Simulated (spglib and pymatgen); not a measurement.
This cell was written in a non-standard basis with a shifted origin.

```cif
data_C4O24P4Sn8
_chemical_formula_sum 'C4 O24 P4 Sn8'
_space_group_name_H-M_alt 'P 1'
_space_group_IT_number 1
_cell_length_a 4.82773
_cell_length_b 6.03336
_cell_length_c 23.53224
_cell_angle_alpha 104.856
_cell_angle_beta 85.281
_cell_angle_gamma 90.000
loop_
_space_group_symop_operation_xyz
  'x, y, z'
loop_
_atom_site_label
_atom_site_type_symbol
_atom_site_fract_x
_atom_site_fract_y
_atom_site_fract_z
_atom_site_occupancy
C1 C 0.16349 0.11314 0.09203 1
C2 C 0.16349 0.94494 0.59203 1
C3 C 0.28789 0.15514 0.63403 1
C4 C 0.28789 0.98694 0.13403 1
O1 O 0.63659 0.02084 0.77623 1
O2 O 0.37829 0.86894 0.42613 1
O3 O 0.45539 0.09554 0.16963 1
O4 O 0.98019 0.67924 0.33533 1
O5 O 0.23649 0.74914 0.59623 1
O6 O 0.21489 0.78274 0.12983 1
O7 O 0.98019 0.86544 0.83533 1
O8 O 0.81479 0.07924 0.44983 1
O9 O 0.47119 0.42084 0.89073 1
O10 O 0.36859 0.60184 0.99953 1
O11 O 0.99599 0.98234 0.55643 1
O12 O 0.63659 0.40564 0.27623 1
O13 O 0.23649 0.31734 0.09623 1
O14 O 0.37829 0.85734 0.92613 1
O15 O 0.21489 0.35094 0.62983 1
O16 O 0.45539 0.11774 0.66963 1
O17 O 0.36859 0.27124 0.49953 1
O18 O 0.07309 0.24274 0.29993 1
O19 O 0.08279 0.49824 0.22653 1
O20 O 0.99599 0.00454 0.05643 1
O21 O 0.81479 0.69444 0.94983 1
O22 O 0.47119 0.23464 0.39073 1
O23 O 0.07309 0.23114 0.79993 1
O24 O 0.08279 0.82884 0.72653 1
P1 P 0.95229 0.98674 0.78553 1
P2 P 0.49909 0.64174 0.94053 1
P3 P 0.49909 0.11334 0.44053 1
P4 P 0.95229 0.45834 0.28553 1
Sn1 Sn 0.48749 0.49064 0.18293 1
Sn2 Sn 0.47659 0.08394 0.29703 1
Sn3 Sn 0.97479 0.01614 0.92903 1
Sn4 Sn 0.47659 0.38414 0.79703 1
Sn5 Sn 0.48749 0.74924 0.68293 1
Sn6 Sn 0.96389 0.60944 0.04313 1
Sn7 Sn 0.96389 0.35084 0.54313 1
Sn8 Sn 0.97479 0.71594 0.42903 1
```

**Question.** What is the symmetry of this crystal? Give space group, standard cell and sites.

**Answer.** Monoclinic, point group 2/m, Pearson symbol mP40; the primitive cell holds 40 atoms. Sites, in one of the equivalent choices of origin:

Space group P2₁/c (No. 14); a = 4.828 Å, b = 6.033 Å, c = 22.746 Å, α = 90.00°, β = 94.88°, γ = 90.00°

```csv
atom,site,symmetry,x,y,z
Sn,4e,1,0.2491,0.3499,0.1840
Sn,4e,1,0.2382,0.8707,0.0699
P,4e,1,0.2266,0.2358,0.3275
C,4e,1,0.4378,0.4159,0.0210
O,4e,1,0.0891,0.6924,0.1632
O,4e,1,0.2545,0.4069,0.2777
O,4e,1,0.2703,0.4889,0.0566
O,4e,1,0.3474,0.0058,0.3131
O,4e,1,0.5108,0.2159,0.0168
O,4e,1,0.3571,0.3347,0.3865
```

The structure is the DFT-relaxed one (GGA, GGA+U or r2SCAN) of Materials Project entry mp-559291. Analysis: spglib and pymatgen, 0.01 Å.
